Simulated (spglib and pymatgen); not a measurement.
Space group C2/c (No. 15); a = 5.036 Å, b = 10.362 Å, c = 11.049 Å, α = γ = 90.00°, β = 91.20°

| atom | site | symmetry | x | y | z |
|---|---|---|---|---|---|
| Fe | 4e | 2 | 0.0000 | 0.0755 | 0.2500 |
| Fe | 4d | -1 | 0.2500 | 0.2500 | 0.5000 |
| P | 8f | 1 | 0.0608 | 0.3969 | 0.0241 |
| P | 8f | 1 | 0.0396 | 0.0928 | 0.0498 |
| P | 8f | 1 | 0.2007 | 0.4273 | 0.2161 |
| P | 8f | 1 | 0.2992 | 0.2322 | 0.2924 |

**Question.** How many optical modes are there at Γ, of which symmetry, and which show in IR and Raman spectra?

**Answer.** Point group 2/m, 20 atoms in the primitive cell, 60 modes. Γ = 13Ag + 14Bg + 16Au + 17Bu. Acoustic: Au + 2Bu. IR active: 15Au + 15Bu. Raman active: 13Ag + 14Bg. Silent: none. (Labels as in phonopy's character tables, standard setting.)

Coordinates from mp-570553 of the Materials Project (computed, not measured). Analysis: spglib and pymatgen, 0.01 Å.
